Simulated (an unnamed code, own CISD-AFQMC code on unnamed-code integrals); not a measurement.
H2B2O, SMILES `B1BO1` (charge 0, multiplicity 1).

Cartesian coordinates (Å):
SMILES: B1BO1
```xyz
5

B     -0.7508    -0.1796     0.4009
B      0.7664    -0.1933     0.0093
O     -0.0389     0.9319    -0.0152
H     -1.8857    -0.2623     0.7131
H      1.9090    -0.2967    -0.2662
```
Charge 0, spin multiplicity 1.

Frozen-core energies in cc-pVDZ from the unnamed code at a geometry from B3LYP-D3(BJ)/def2-TZVP; the HF reference has <S^2> = 0.00 and the T1 diagnostic is 0.016.

```csv
level,energy (Ha)
HF,-125.39990
MP2,-125.73893
CCSD,-125.76108
```

### Question
Estimate the energies of CCSD(T), CCSDT, phaseless AFQMC, CISD trial (own CISD-AFQMC code on the unnamed code integrals; ±0.39 mHa) and CCSDT(Q), and give each level's difference from CCSDT(Q).

### Answer

```csv
level,energy (Ha),difference from CCSDT(Q) (mHa)
MP2,-125.73893,35.36
CCSD,-125.76108,13.21
CCSD(T),-125.77254,1.75
CCSDT,-125.77324,1.05
"phaseless AFQMC, CISD trial (own CISD-AFQMC code on the unnamed code integrals; ±0.39 mHa)",-125.77372,0.57
CCSDT(Q),-125.77429,0.00
```
